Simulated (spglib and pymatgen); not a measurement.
```yaml
crystal:
  lattice:
    - [4.87345, 0.00000, 0.00000]
    - [0.00000, 5.19186, 0.00000]
    - [0.00000, 0.00000, 8.10778]
  atoms:
    - { symbol: Zn, position: [0.93462, 0.14994, 0.87419] }
    - { symbol: Zn, position: [0.56538, 0.85006, 0.37419] }
    - { symbol: Zn, position: [0.43462, 0.35006, 0.12581] }
    - { symbol: Zn, position: [0.06538, 0.64994, 0.62581] }
    - { symbol: H, position: [0.63916, 0.85710, 0.71366] }
    - { symbol: H, position: [0.86084, 0.14290, 0.21366] }
    - { symbol: H, position: [0.13916, 0.64290, 0.28634] }
    - { symbol: H, position: [0.36084, 0.35710, 0.78634] }
    - { symbol: H, position: [0.80556, 0.43474, 0.38683] }
    - { symbol: H, position: [0.69444, 0.56526, 0.88683] }
    - { symbol: H, position: [0.30556, 0.06526, 0.61317] }
    - { symbol: H, position: [0.19444, 0.93474, 0.11317] }
    - { symbol: O, position: [0.86849, 0.60973, 0.41699] }
    - { symbol: O, position: [0.63151, 0.39027, 0.91699] }
    - { symbol: O, position: [0.36849, 0.89027, 0.58301] }
    - { symbol: O, position: [0.13151, 0.10973, 0.08301] }
    - { symbol: O, position: [0.80968, 0.82880, 0.77827] }
    - { symbol: O, position: [0.69032, 0.17120, 0.27827] }
    - { symbol: O, position: [0.30968, 0.67120, 0.22173] }
    - { symbol: O, position: [0.19032, 0.32880, 0.72173] }
```

Q: Find the space group, the conventional cell and the occupied Wyckoff positions.

A: Orthorhombic, point group 222, Pearson symbol oP20; the primitive cell holds 20 atoms. Sites, in one of the equivalent choices of origin:

Space group P2₁2₁2₁ (No. 19); a = 4.873 Å, b = 5.192 Å, c = 8.108 Å, α = β = γ = 90.00°

```
atom  site  symmetry       x       y       z
----  ----  --------  ------  ------  ------
Zn      4a         1  0.4346  0.3501  0.1258
H       4a         1  0.1392  0.6429  0.2863
H       4a         1  0.3056  0.0653  0.6132
O       4a         1  0.1315  0.1097  0.0830
O       4a         1  0.6903  0.1712  0.2783
```

Coordinates from mp-697146 of the Materials Project (computed, not measured). Analysis: spglib and pymatgen, 0.01 Å.
